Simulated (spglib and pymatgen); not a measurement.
An unreduced description of a crystal follows.

```
Tm5(In2Ni)2
1.0
   -7.56070    -8.21612    13.89563
    7.97456    11.12222   -11.95215
    0.81134    13.72119   -14.31300
In Ni Tm
8 4 10
Direct
  0.88493   0.75077   0.71878
  0.66344   0.97172   0.49783
  0.46726   0.47172   0.99783
  0.74577   0.33913   0.13042
  0.16344   0.61818   0.85137
  0.96726   0.11818   0.35137
  0.38493   0.83913   0.63042
  0.24577   0.25077   0.21878
  0.51071   0.06960   0.39995
  0.01071   0.52030   0.94925
  0.61999   0.56960   0.89995
  0.11999   0.02030   0.44925
  0.90272   0.66276   0.30679
  0.31535   0.54495   0.42460
  0.53674   0.29923   0.67032
  0.81535   0.04495   0.92460
  0.59396   0.79923   0.17032
  0.09396   0.79067   0.17888
  0.03674   0.29067   0.67888
  0.72798   0.42714   0.54241
  0.40272   0.92714   0.04241
  0.22798   0.16276   0.80679
```

Q: Find the space group, the conventional cell and the occupied Wyckoff positions.

A: Orthorhombic, point group mmm, Pearson symbol oP22; the primitive cell holds 22 atoms. Sites, in one of the equivalent choices of origin:

Space group Pbam (No. 55); a = 7.9775 Å, b = 17.8257 Å, c = 3.5205 Å, α = 90.00°, β = 90.00°, γ = 90.00°

```json
[
 {"atom": "Tm", "site": "2a", "symmetry": "..2/m", "x": "0.0000", "y": "0.0000", "z": "0.0000"},
 {"atom": "Tm", "site": "4g", "symmetry": "..m", "x": "0.2457", "y": "0.2214", "z": "0.0000"},
 {"atom": "Tm", "site": "4g", "symmetry": "..m", "x": "0.1178", "y": "0.4126", "z": "0.0000"},
 {"atom": "In", "site": "4h", "symmetry": "..m", "x": "0.2942", "y": "0.0696", "z": "0.5000"},
 {"atom": "In", "site": "4h", "symmetry": "..m", "x": "0.4268", "y": "0.3481", "z": "0.5000"},
 {"atom": "Ni", "site": "4h", "symmetry": "..m", "x": "0.0246", "y": "0.3046", "z": "0.5000"}
]
```

The structure is the DFT-relaxed one (GGA, GGA+U or r2SCAN) of Materials Project entry mp-1191271. Analysis: spglib and pymatgen, 0.01 Å.
